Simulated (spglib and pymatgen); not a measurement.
## Er4Ni2C5: a form to analyse

Space group Pmm2 (No. 25); a = 3.5741 Å, b = 11.4584 Å, c = 3.6533 Å, α = β = γ = 90.00°

```tsv
atom	site	symmetry	x	y	z
Er	2h	m..	0.5000	0.2037	0.4973
Er	1d	mm2	0.5000	0.5000	0.7899
Er	1a	mm2	0.0000	0.0000	0.0003
Ni	2g	m..	0.0000	0.3845	0.3006
C	2g	m..	0.0000	0.2295	0.0008
C	2g	m..	0.0000	0.3332	0.8019
C	1c	mm2	0.5000	0.0000	0.5072
```

### Question
List the strongest reflections for Co Kα radiation (λ = 1.79026 Å).

### Answer
Simulated powder pattern, Co Kα, λ = 1.79026 Å (kinematic, ideal powder, no thermal factors, no anomalous dispersion; the 30 strongest lines at most, above 1 %, up to 2θ = 90°):

| 2θ (°) | d (Å) | I/Imax (%) | hkl |
|---|---|---|---|
| 27.11 | 3.819 | 7.0 | (030) |
| 28.37 | 3.653 | 6.6 | (001) |
| 29.01 | 3.574 | 6.9 | (100) |
| 33.79 | 3.080 | 77 | (021) |
| 34.34 | 3.032 | 21 | (120) |
| 36.42 | 2.865 | 19 | (040) |
| 39.64 | 2.640 | 38 | (031) |
| 40.12 | 2.610 | 100 | (130) |
| 41.02 | 2.555 | 59 | (101) |
| 42.07 | 2.494 | 71 | (111) |
| 45.12 | 2.333 | 22 | (121) |
| 45.98 | 2.292 | 16 | (050) |
| 46.79 | 2.254 | 13 | (041) |
| 47.21 | 2.235 | 9.7 | (140) |
| 54.91 | 1.941 | 13 | (051) |
| 56.00 | 1.907 | 18 | (141) |
| 59.50 | 1.804 | 20 | (012) |
| 60.12 | 1.787 | 25 | (200) |
| 63.30 | 1.706 | 34 | (151)+(220) |
| 69.79 | 1.565 | 30 | (122) |
| 70.77 | 1.546 | 21 | (221) |
| 73.63 | 1.494 | 7.6 | (071) |
| 73.95 | 1.488 | 13 | (170) |
| 74.44 | 1.480 | 13 | (231) |
| 77.61 | 1.428 | 12 | (052) |
| 78.52 | 1.414 | 7.5 | (142) |
| 78.87 | 1.409 | 6.9 | (250) |
| 84.89 | 1.326 | 9.7 | (152) |
| 85.81 | 1.315 | 7.6 | (251) |
| 89.67 | 1.270 | 14 | (212) |

Structure: Materials Project mp-1206215, relaxed with DFT. (spglib and pymatgen; tolerance 0.01 Å.)
